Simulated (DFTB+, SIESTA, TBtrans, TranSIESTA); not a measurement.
# hexatrienedithiolate between two Al chains: electron transport, part 2 of 5

Aim: how much does the transmission of hexatrienedithiolate between two Al chains hang on the level of theory, and what does each level cost? The current runs along the third cell vector; the first and last atoms are layers of the leads.

SIESTA 5.4.2, TranSIESTA 5.4.2, TBtrans 5.4.2, DFTB+ 25.1 and DFTB+ 25.1, with a numpy script; PBE, numerical atomic orbitals (DZP), PseudoDojo norm-conserving files converted to PSML; other levels are named step by step (the session's first sound run).

So far. Step 2 (One principal layer of the lead): SIESTA lists orbital radii in bohr. The longest on the lead's atoms, 7.97 bohr, is 4.22 Å, so two such orbitals overlap up to 8.43 Å; the nearest atoms of layers two apart are 12.00 Å apart. The projectors of the pseudopotentials let the Hamiltonian reach a little farther than the overlap.

### Step 3. Self-consistent junction, 0 V, case PBE, DZP

This step: PBE, numerical atomic orbitals (DZP), PseudoDojo norm-conserving files converted to PSML; open system by non-equilibrium Green functions (TranSIESTA 5.4.2).

Now the junction itself. A periodic cycle gives a start, then the density is found from Green functions with open boundaries, summed on a complex contour that starts below the deepest valence shell.

File DEV.fdf:

```
SystemLabel DEV
NumberOfAtoms 26
NumberOfSpecies 4
%block ChemicalSpeciesLabel
  1 13 Al
  2 16 S
  3 6 C
  4 1 H
%endblock ChemicalSpeciesLabel
LatticeConstant 1.0 Ang
%block LatticeVectors
  11.693629 0.000000 0.000000
  0.000000 9.000000 0.000000
  0.000000 0.000000 38.147042
%endblock LatticeVectors
AtomicCoordinatesFormat Ang
%block AtomicCoordinatesAndAtomicSpecies
  5.846814 4.500000 1.200000 1
  5.846814 4.500000 3.600000 1
  5.846814 4.500000 6.000000 1
  5.846814 4.500000 8.400000 1
  5.846814 4.500000 10.800000 1
  5.846814 4.500000 13.200000 1
  4.290891 4.499981 14.755346 2
  4.237791 4.499979 16.484187 3
  6.327444 4.499989 16.784808 4
  3.250008 4.499972 16.936359 4
  5.341562 4.499984 17.244654 3
  5.295238 4.499981 18.691588 3
  7.382790 4.499989 18.990595 4
  4.310849 4.499975 19.156447 4
  6.398401 4.499983 19.455453 3
  6.352075 4.499977 20.902388 3
  8.443629 4.499976 21.210688 4
  5.366192 4.499973 21.362232 4
  7.455844 4.499974 21.662857 3
  7.402740 4.499963 23.391699 2
  5.846814 4.500000 24.947042 1
  5.846814 4.500000 27.347042 1
  5.846814 4.500000 29.747042 1
  5.846814 4.500000 32.147042 1
  5.846814 4.500000 34.547042 1
  5.846814 4.500000 36.947042 1
%endblock AtomicCoordinatesAndAtomicSpecies
XC.Functional GGA
XC.Authors PBE
PAO.BasisSize DZP
PAO.EnergyShift 0.01 Ry
PAO.SplitNorm 0.15
Mesh.Cutoff 250 Ry
ElectronicTemperature 300 K
Spin non-polarized
MaxSCFIterations 200
SCF.MustConverge true
SCF.DM.Tolerance 0.002
SCF.H.Tolerance 0.03 eV
TS.SCF.DM.Tolerance 0.0001
TS.SCF.H.Tolerance 2.205e-04 Ry
SCF.Mixer.Method Pulay
SCF.Mixer.Weight 0.1
SCF.Mixer.History 10
WriteMullikenPop 1
%block kgrid.MonkhorstPack
  1 0 0 0.0
  0 1 0 0.0
  0 0 4 0.0
%endblock kgrid.MonkhorstPack
%block TS.Elecs
  Left
  Right
%endblock TS.Elecs
%block TS.Elec.Left
  HS ELEC.TSHS
  chemical-potential Left
  semi-inf-direction -A3
  electrode-position 1
  bulk true
  Eta 0.0001 eV
  Out-of-core true
  tbt.Out-of-core false
%endblock TS.Elec.Left
%block TS.Elec.Right
  HS ELEC.TSHS
  chemical-potential Right
  semi-inf-direction +A3
  electrode-position end -1
  bulk true
  Eta 0.0001 eV
  Out-of-core true
  tbt.Out-of-core false
%endblock TS.Elec.Right
%block TS.ChemPots
  Left
  Right
%endblock TS.ChemPots
%block TS.ChemPot.Left
  mu V/2
  contour.eq
    begin
      C-Left
      T-Left
    end
%endblock TS.ChemPot.Left
%block TS.Contour.C-Left
  part circle
  from -40.0 eV + V/2 to -10 kT + V/2
  points 25
  method g-legendre
%endblock TS.Contour.C-Left
%block TS.Contour.T-Left
  part tail
  from prev to inf
  points 10
  method g-fermi
%endblock TS.Contour.T-Left
%block TS.ChemPot.Right
  mu -V/2
  contour.eq
    begin
      C-Right
      T-Right
    end
%endblock TS.ChemPot.Right
%block TS.Contour.C-Right
  part circle
  from -40.0 eV - V/2 to -10 kT - V/2
  points 25
  method g-legendre
%endblock TS.Contour.C-Right
%block TS.Contour.T-Right
  part tail
  from prev to inf
  points 10
  method g-fermi
%endblock TS.Contour.T-Right
TS.Elecs.Neglect.Principal true
TS.Contours.Eq.Pole 2.5 eV
%block TS.Contours.nEq
  neq
%endblock TS.Contours.nEq
%block TS.Contour.nEq.neq
  part line
  from -|V|/2 - 5 kT to |V|/2 + 5 kT
  delta 0.02 eV
  method mid-rule
%endblock TS.Contour.nEq.neq
Diag.ParallelOverK true
SaveElectrostaticPotential true
DM.UseSaveDM true
SolutionMethod transiesta
TS.Voltage 0 eV
TS.SCF.dQ.Converge false
TS.Contours.nEq.Eta 0.005 eV
```

Launch:

```
$ OMP_NUM_THREADS=1 siesta DEV.fdf > dzp.scf0.out
```

Log:

```text
[set-up: chosen lines alone; mixer, timer, moment and ruler lines and repeats of a warning are left out throughout]
                           *  WELCOME TO SIESTA  *
reinit: Reading from file DEV.fdf
reinit: System Label: DEV
# WARNING: This information might be incomplete!
siesta: System type = chain
initatomlists: Number of atoms, orbitals, and projectors:     26   290   330
redata: Spin configuration                          = none
redata: Mesh Cutoff                                 =   250.0000 Ry
redata: Max. number of SCF Iter                     =      200
Total number of electrons:    78.000000
siesta: k-grid: Number of k-points = 3
ts: Voltage                                         =    0.0000 Volts
ts: Electronic temperature                          =  300.000000 K
ts: Solution method                                 =    BTD
ts:           >> Electrodes <<
ts: >> Left
ts:   Semi-infinite direction for electrode         = negative wrt. E3
ts:   Chemical shift                                =    0.000000 eV
ts:   Electronic temperature                        =  300.000000 K
ts:   Bulk H, S in electrode region                 =    T
ts: >> Right
ts:   Semi-infinite direction for electrode         = positive wrt. E3
ts:   Chemical shift                                =    0.000000 eV
ts:   Electronic temperature                        =  300.000000 K
ts:   Bulk H, S in electrode region                 =    T
ts:            >> Residual contour <<
ts:    Number of poles                              =   16
ts:          >> Equilibrium contour <<
 Left principal cell is perfect!
 Right principal cell is perfect!
Attempting to read DM, EDM from TSDE file... Failed...
Attempting to read DM from file... Failed...
transiesta: Initialization run using siesta
InitMesh: MESH = 120 x 90 x 384 = 4147200
InitMesh: Mesh cutoff (required, used) =   250.000   276.377 Ry
[...]
iscf     Eharris(eV)        E_KS(eV)     FreeEng(eV)     dDmax    Ef(eV) dHmax(eV)
   scf:    1    -2373.017077    -2391.398461    -2391.446092  1.918460 -3.960130 16.913372
   scf:    2    -2404.539528    -2402.355611    -2402.367432  0.141857 -3.908614  4.722787
   scf:    3    -2398.725988    -2402.649423    -2402.681242  0.081001 -4.021445  7.909597
   scf:    4    -2403.484841    -2404.492013    -2404.538966  0.061752 -3.938217  1.752927
   scf:    5    -2404.834600    -2404.891746    -2404.942168  0.029311 -3.964076  2.493641
   scf:    6    -2405.225220    -2405.164858    -2405.207477  0.019140 -3.931485  0.797087
   scf:    7    -2405.238283    -2405.209325    -2405.255915  0.007942 -3.940693  0.613762
   scf:    8    -2405.226718    -2405.235546    -2405.283526  0.016430 -3.955695  0.623453
   scf:    9    -2405.247096    -2405.244306    -2405.291871  0.003186 -3.955409  0.385726
   scf:   10    -2405.231852    -2405.251035    -2405.295459  0.008846 -3.951229  0.453567
   scf:   11    -2405.256708    -2405.257828    -2405.304046  0.004982 -3.969427  0.108359
   scf:   12    -2405.244217    -2405.255246    -2405.299054  0.005901 -3.975509  0.314115
   scf:   13    -2405.260935    -2405.259252    -2405.304413  0.003332 -3.978536  0.142903
   scf:   14    -2405.259608    -2405.259535    -2405.305104  0.001034 -3.979653  0.082873
   scf:   15    -2405.259190    -2405.259437    -2405.305357  0.000858 -3.981247  0.030915
   scf:   16    -2405.259408    -2405.259432    -2405.305392  0.000316 -3.984905  0.010977
SCF Convergence by DM+H criterion
max |DM_out - DM_in|         :     0.0003158178
max |H_out - H_in|      (eV) :     0.0109769148
SCF cycle converged after 16 iterations
[...]
*  WELCOME TO TRANSIESTA  *
[...]
transiesta: Charge distribution, target =     78.00000
Total charge                  [Q]  :     78.00000
Device                        [D]  :     52.64833
Left                          [E1] :    10.72101
Left                 / device [C1] :     1.30784
Right                         [E2] :    10.72099
Right                / device [C2] :     1.30784
Other                         [O]  :      1.29400
Excess charge                [dQ]  : -3.69482E-13
ts-q:         D        E1        C1        E2        C2         dQ
ts-q:    52.713    10.721     1.293    10.721     1.293  0.354E-01
[...]
iscf     Eharris(eV)        E_KS(eV)     FreeEng(eV)     dDmax    Ef(eV) dHmax(eV)
ts-scf:    1    -2649.972195    -2650.446367    -2650.446367  0.038239 -3.984905  0.607514
ts-q:    52.287    10.721     1.298    10.721     1.300 -0.379E+00
ts-scf:    2    -2646.870106    -2648.931025    -2648.931025  0.031434 -3.984905  1.580957
ts-q:    52.715    10.721     1.326    10.721     1.325  0.101E+00
ts-scf:    3    -2653.533832    -2651.309094    -2651.309094  0.024210 -3.984905  0.449342
ts-q:    52.612    10.721     1.314    10.721     1.315 -0.234E-01
ts-scf:    4    -2649.947625    -2650.651163    -2650.651163  0.011708 -3.984905  0.150618
ts-q:    52.612    10.721     1.316    10.721     1.314 -0.221E-01
ts-scf:    5    -2650.665497    -2650.658595    -2650.658595  0.001362 -3.984905  0.145297
ts-q:    52.626    10.721     1.317    10.721     1.317 -0.366E-02
ts-scf:    6    -2650.866571    -2650.761102    -2650.761102  0.004602 -3.984905  0.014198
ts-q:    52.633    10.721     1.320    10.721     1.320  0.849E-02
ts-scf:    7    -2650.939329    -2650.849185    -2650.849185  0.002327 -3.984905  0.043626
ts-q:    52.626    10.721     1.318    10.721     1.318 -0.580E-03
ts-scf:    8    -2650.720696    -2650.785955    -2650.785955  0.001684 -3.984905  0.004568
ts-q:    52.623    10.721     1.318    10.721     1.318 -0.549E-02
ts-scf:    9    -2650.713829    -2650.750427    -2650.750427  0.000898 -3.984905  0.018421
ts-q:    52.628    10.721     1.319    10.721     1.319  0.140E-02
ts-scf:   10    -2650.848590    -2650.798855    -2650.798855  0.001256 -3.984905  0.011298
ts-q:    52.626    10.721     1.318    10.721     1.318 -0.161E-02
ts-scf:   11    -2650.758397    -2650.778942    -2650.778942  0.000475 -3.984905  0.001487
ts-q:    52.627    10.721     1.318    10.721     1.318 -0.623E-03
ts-scf:   12    -2650.791243    -2650.784993    -2650.784993  0.000141 -3.984905  0.002980
ts-q:    52.626    10.721     1.318    10.721     1.318 -0.134E-02
ts-scf:   13    -2650.776112    -2650.780626    -2650.780626  0.000093 -3.984905  0.000128
SCF Convergence by DM+H criterion
max |DM_out - DM_in|         :     0.0000927135
max |H_out - H_in|      (eV) :     0.0001275057
     Q(TS) - Q(dev)          :    -0.0013393684
SCF cycle converged after 13 iterations
[...]
siesta: E_KS(eV) =            -2405.1580
[...]
Max    1.951763    constrained
[...]
Max    1.951763    constrained
[...]
transiesta: Charge distribution, target =     78.00000
Total charge                  [Q]  :     77.99866
Device                        [D]  :     52.62613
Left                          [E1] :    10.72101
Left                 / device [C1] :     1.31826
Right                         [E2] :    10.72099
Right                / device [C2] :     1.31827
Other                         [O]  :      1.29400
Excess charge                [dQ]  : -1.33937E-03
[...]
siesta: Final energy (eV):
siesta:  Band Struct. =    -771.023417
siesta:       Kinetic =    1209.757431
siesta:       Hartree =    4214.308017
siesta:         Edftu =       0.000000
siesta:       Eso     =       0.000000
siesta:    Ext. field =       0.000000
siesta:         Exch. =    -812.089727
siesta:         Corr. =     -87.060343
siesta:     Bulk bias =       0.000000
siesta:   Exch.-corr. =    -899.150070
siesta:  Ion-electron =   -9481.215293
siesta:       Ion-ion =    2551.141892
siesta:       Ekinion =       0.000000
siesta: D3 dispersion =       0.000000
siesta:         Total =   -2405.158023
ts:         E-dN  =       0.000000
ts:     Band Stru =    -614.194175
ts:       Kinetic =    1055.057199
ts:      Ion-elec =   -9572.137664
ts:         Total =   -2650.780626
siesta:         Fermi =      -3.984905
siesta: Atomic forces (eV/Ang):
siesta:      1    0.085763   -0.000000   -0.049785
siesta:      2   -0.007781    0.000001   -0.057720
siesta:      3   -0.134484   -0.000002    0.132319
siesta:      4    0.385279    0.000005    0.163026
siesta:      5   -0.434840   -0.000006   -0.295555
siesta:      6    0.359888    0.000005    0.792706
siesta:      7   -1.303583   -0.000011   -1.081713
siesta:      8    0.382769    0.000008   -1.241984
siesta:      9    0.761313    0.000006   -0.425885
siesta:     10   -0.926559   -0.000003    0.062863
siesta:     11    0.724119    0.000001    1.951713
siesta:     12   -0.878326   -0.000001   -1.794419
siesta:     13    0.779489    0.000002   -0.422079
siesta:     14   -0.779474   -0.000005    0.422074
siesta:     15    0.878309   -0.000000    1.794456
siesta:     16   -0.724138    0.000007   -1.951763
siesta:     17    0.926543    0.000002   -0.062857
siesta:     18   -0.761317   -0.000004    0.425882
siesta:     19   -0.382726    0.000014    1.242009
siesta:     20    1.303591   -0.000033    1.081691
siesta:     21   -0.359900    0.000018   -0.792717
siesta:     22    0.434840   -0.000015    0.295570
siesta:     23   -0.385279    0.000010   -0.162993
siesta:     24    0.134484   -0.000003   -0.132283
siesta:     25    0.007783    0.000000    0.057714
siesta:     26   -0.085764    0.000001    0.049731
siesta: ----------------------------------------
siesta:    Tot    0.000001   -0.000004    0.000000
[...]
WARNING: BASIS_ENTHALPY and BASIS_HARRIS_ENTHALPY files are deprecated. They will be removed in future releases.
[...]
Mulliken Atomic Populations:
Atom #   charge [q] valence [e]  Species
     1    -0.006245    3.006245  Al
     2     0.004742    2.995258  Al
     3     0.006111    2.993889  Al
     4    -0.031748    3.031748  Al
     5    -0.041890    3.041890  Al
     6    -0.125589    3.125589  Al
     7     0.154765    5.845235  S
     8     0.234612    3.765388  C
     9    -0.210392    1.210392  H
    10    -0.213223    1.213223  H
    11     0.227257    3.772743  C
    12     0.225103    3.774897  C
    13    -0.222838    1.222838  H
    14    -0.222837    1.222837  H
    15     0.225103    3.774897  C
    16     0.227257    3.772743  C
    17    -0.213223    1.213223  H
    18    -0.210392    1.210392  H
    19     0.234612    3.765388  C
    20     0.154765    5.845235  S
    21    -0.125591    3.125591  Al
    22    -0.041897    3.041897  Al
    23    -0.031747    3.031747  Al
    24     0.006117    2.993883  Al
    25     0.004748    2.995252  Al
    26    -0.006241    3.006241  Al
--------------------
 Total     0.001339
[...]
dhscf: Vacuum level (max, mean) =   -0.056989   -0.250260 eV
[...]
InitMesh               1       0.134       0.134     0.05
[...]
Job completed
Job completed
```

Wall time 4.9 min (1 MPI rank of Intel Xeon Platinum 8259CL at 2.50GHz (Skylake/Cascade Lake), shared host); peak memory 0.85 GiB.

Numbers from this step:

* orbitals: 290
* excess charge of the open region: -0.00134 e

The open region is not held to a fixed charge; it ends 0.0013 electron under neutrality, which is small. The largest force on an atom between the electrode layers and over 3 Å from them is 2.1 eV/Å, so this geometry lies well off its minimum at this level.

(Part 2 of 5 ends here.)

[Logs are printed without paths, hosts, clocks, repeated set-up lines and the standing remarks that a program may print on its own settings, such as how far it seeks lower states.]

[Hosts, paths, dates, database ids (printed as entryN), source tags and the programs' standing remarks are cut or masked in the printed files.]

[The hand estimate by Mott's formula is printed only where it lies within 25 % of the full integral.]
